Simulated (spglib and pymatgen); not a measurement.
Simulated powder pattern, Cu Kα1, λ = 1.54056 Å (kinematic, ideal powder, no thermal factors, no anomalous dispersion; the 14 strongest lines at most, above 1 %, up to 2θ = 90°):

```tsv
2θ (°)	I/Imax (%)
15.56	50
20.40	83
21.10	100
22.51	91
26.32	57
26.94	32
31.73	18
32.27	39
33.26	22
35.66	23
48.18	17
49.50	22
50.06	27
53.68	24
```

Question: Which structure gives this pattern?
(A) NbPO5, Pna2₁ (No. 33), a = 11.3829 Å, b = 6.7460 Å, c = 5.3831 Å, α = β = γ = 90.00°
(B) FePO4, P3₁21 (No. 152), a = b = 5.0492 Å, c = 11.2724 Å, α = β = 90.00°, γ = 120.00°
(C) Zn(PO3)2, C2/c (No. 15), a = 9.7346 Å, b = 8.8614 Å, c = 4.9672 Å, α = γ = 90.00°, β = 108.27°

Answer: A, NbPO5, Pna2₁ (No. 33), a = 11.3829 Å, b = 6.7460 Å, c = 5.3831 Å, α = β = γ = 90.00°

Other candidates: FePO4, DFT-relaxed, Materials Project mp-19109; Zn(PO3)2, DFT-relaxed, Materials Project mp-8230.

Coordinates from mp-556918 of the Materials Project (computed, not measured). Analysis: spglib and pymatgen, 0.01 Å.
